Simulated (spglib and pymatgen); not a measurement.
Simulated powder pattern, Cu Kα, λ = 1.54184 Å (kinematic, ideal powder, no thermal factors, no anomalous dispersion; the 14 strongest lines at most, above 1 %, up to 2θ = 90°):

```csv
2θ (°),I/Imax (%)
13.23,30
24.60,22
29.36,23
32.33,43
33.94,46
40.06,100
40.43,10.0
42.01,63
55.06,23
59.25,21
59.72,12
60.91,21
75.27,20
75.43,30
```

Task: To which candidate does the pattern belong?
A. SmGeRu, P4/nmm, origin choice 1 (No. 129), a = b = 4.3018 Å, c = 6.6932 Å, α = β = γ = 90.00°
B. SmGeRu, Pnma (No. 62), a = 7.1571 Å, b = 4.4864 Å, c = 7.0546 Å, α = β = γ = 90.00°
C. Sm(GePd)2, I4/mmm (No. 139), a = b = 4.2944 Å, c = 10.0911 Å, α = β = γ = 90.00°
D. SmSiRu, P4/nmm, origin choice 1 (No. 129), a = b = 4.2211 Å, c = 6.7402 Å, α = β = γ = 90.00°

Result: A, SmGeRu, P4/nmm, origin choice 1 (No. 129), a = b = 4.3018 Å, c = 6.6932 Å, α = β = γ = 90.00°

Other candidates: SmSiRu, DFT-relaxed, Materials Project mp-8655; Sm(GePd)2, DFT-relaxed, Materials Project mp-31491; SmGeRu, DFT-relaxed, Materials Project mp-20655.

The structure is the DFT-relaxed one (GGA, GGA+U or r2SCAN) of Materials Project entry mp-1019109. Worked out with spglib and pymatgen to 0.01 Å.
